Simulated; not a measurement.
BN (monolayer of hexagonal BN), cut as armchair ribbon, 0.38 nm wide, H-ended edges; geometry relaxed with PBE. The relaxation kept the symmetry of its start, so a lower minimum of less symmetry isn't excluded. With PBE the gap on the k-mesh of the run is 4.77 eV. k-points: Γ-centred 1×1×6 mesh; occupations: Fermi-Dirac, 0.020 eV; spin polarisation not allowed. Scalar-relativistic, no spin-orbit coupling.

Q: What gap does HSE06 give on the same geometry and mesh?

A: 6.12 eV, wider by 1.35 eV.
